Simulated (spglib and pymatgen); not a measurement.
```
Mg3Ga7Co2
1.0
    4.48811    -4.68415     0.00000
    4.48811     4.68415     0.00000
   -0.60583     0.00000     9.24838
Mg Ga Co
6 14 4
Cartesian
  2.30980  -0.50270   6.43835
  6.06058   0.50270   2.81003
  5.75767  -0.50270   7.43422
  2.61271   0.50270   1.81416
  4.03373  -3.26054   6.93628
  4.33665   3.26054   2.31209
  4.03373   2.51829   6.93628
  4.33665  -2.51829   2.31209
  3.60046   1.19736   4.46003
  4.76992  -1.19736   4.78835
  5.07283   1.19736   0.16416
  3.29755  -1.19736   9.08422
  1.94993   1.56423   8.30486
  6.42045  -1.56423   0.94352
  6.11754   1.56423   5.56771
  2.25284  -1.56423   3.68067
  0.51188  -0.63911   8.99636
  7.85850   0.63911   0.25202
  7.55558  -0.63911   4.87621
  0.81480   0.63911   4.37217
  6.44764  -2.11770   3.28826
  1.92274   2.11770   5.96012
  2.22566  -2.11770   1.33593
  6.14472   2.11770   7.91245
```

Question: Give the reciprocal lattice vectors (with 2π) and the volume of the Brillouin zone.

Answer: rows in 1/Å:
```
 0.7000  -0.6707   0.0459
 0.7000   0.6707   0.0459
 0.0000   0.0000   0.6794
```

Zone volume 0.6379 Å⁻³.

Question: Reduce the Γ-centred 7×7×5 Monkhorst–Pack mesh by symmetry and time reversal: how many points are left?

Answer: 72 of 245.

Structure: Materials Project mp-571626, relaxed with DFT. (spglib and pymatgen; tolerance 0.01 Å.)
